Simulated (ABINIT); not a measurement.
Worked example: self-consistent single point of SrTe (Fm-3m, 2 atoms in the cell) in ABINIT.

Method of the run: PBEsol, norm-conserving pseudopotentials (PseudoDojo nc-sr-04 PBEsol standard) (plane waves; ABINIT).

```
CELL_PARAMETERS angstrom
      0.00000     3.33599     3.33599
      3.33599     0.00000     3.33599
      3.33599     3.33599     0.00000
ATOMIC_POSITIONS crystal
  Sr 0.00000 0.00000 0.00000
  Te 0.50000 0.50000 0.50000
```

Reference input (self-consistent single point, DFT, PBE, plane waves, norm-conserving pseudopotentials (PseudoDojo nc-sr-05 PBE standard)): pseudos = [Sr.upf, Te.upf]; ecut = 82 Ry; ixc = 11; occopt = 3; tsmear = 0.01 eV; ngkpt = 9 9 9; nshiftk = 1; shiftk = 0 0 0; potentials = PseudoDojo nc-sr-05 PBE standard; nband = 18; kptopt = 1; nstep = 60. This run's input differs from it in these lines:

```diff
@@ -1,2 +1,2 @@
-# SrTe, PseudoDojo nc-sr-05 PBE standard
+# SrTe, PseudoDojo nc-sr-04 PBEsol standard
 pp_dirpath "./"
@@ -16,3 +16,3 @@
 ecut 82 Ry
-ixc 11
+ixc -116133
 occopt 3
```

Its files differ too (potentials: PseudoDojo nc-sr-05 PBE standard → PseudoDojo nc-sr-04 PBEsol standard).

Output (repeated stretches shortened):

```
--- !BeginCycle
solver: {iscf: 7, nstep: 60, nline: 4, wfoptalg: 0, }
tolerances: {tolvrs: 1.00E-10, }
...

     iter   Etot(hartree)      deltaE(h)  residm     vres2
 ETOT  1  -138.42962032066    -1.384E+02 1.474E+00 2.361E+01
 ETOT  2  -138.93453643947    -5.049E-01 2.179E-02 1.146E+01
 ETOT  3  -138.93532219962    -7.858E-04 6.964E-03 4.242E-01
 ETOT  4  -138.93534468629    -2.249E-05 2.781E-03 6.706E-03
 ETOT  5  -138.93534514494    -4.586E-07 1.082E-03 9.462E-04
 ETOT  6  -138.93534519159    -4.665E-08 8.689E-04 2.803E-05
 ETOT  7  -138.93534519262    -1.033E-09 4.449E-04 7.010E-07
 ETOT  8  -138.93534519264    -2.169E-11 5.424E-04 2.155E-08
 ETOT  9  -138.93534519264    -1.990E-13 2.955E-04 2.983E-09
 ETOT 10  -138.93534519264     5.400E-13 3.106E-04 3.177E-12
 At SCF step   10       vres2   =  3.18E-12 < tolvrs=  1.00E-10 =>converged.

 Cartesian components of stress tensor (hartree/bohr^3)
  sigma(1 1)=  3.46383774E-05  sigma(3 2)=  0.00000000E+00
  sigma(2 2)=  3.46383774E-05  sigma(3 1)=  0.00000000E+00
  sigma(3 3)=  3.46383774E-05  sigma(2 1)=  0.00000000E+00

 ----iterations are completed or convergence reached----

 reduced coordinates (array xred) for    2 atoms
       0.000000000000      0.000000000000      0.000000000000
       0.500000000000      0.500000000000      0.500000000000
 cartesian forces (eV/Angstrom) at end:
    1     -0.00000000000000    -0.00000000000000    -0.00000000000000
    2     -0.00000000000000    -0.00000000000000    -0.00000000000000
 frms,max,avg= 0.0000000E+00 0.0000000E+00   0.000E+00  0.000E+00  0.000E+00 e/A
   [... lines left out ...]
 Fermi (or HOMO) energy (hartree) =   0.16055   Average Vxc (hartree)=  -0.33240
   [... lines left out ...]
total_energy        : -1.38935345192644E+02
total_energy_eV     : -3.78062300975864E+03
band_energy         : -1.62700970809775E+01
...

-Cartesian components of stress tensor (GPa)         [Pressure= -1.0191E+00 GPa]
- sigma(1 1)=  1.01909607E+00  sigma(3 2)=  0.00000000E+00
- sigma(2 2)=  1.01909607E+00  sigma(3 1)=  0.00000000E+00
- sigma(3 3)=  1.01909607E+00  sigma(2 1)=  0.00000000E+00

 Calculation completed.
```

The run converged in 10 iterations. Against the reference run the pressure goes from 0.67 to -1.02 GPa and the gap on the mesh goes from 1.767 to 1.683 eV.

The starting cell has typed, rounded lattice constants, without a prior relaxation at this level. Its lattice was rescaled by a random factor within 2.5 % of one. Spin-orbit coupling is off.

Cost on one core of a shared machine: roughly 3 min.
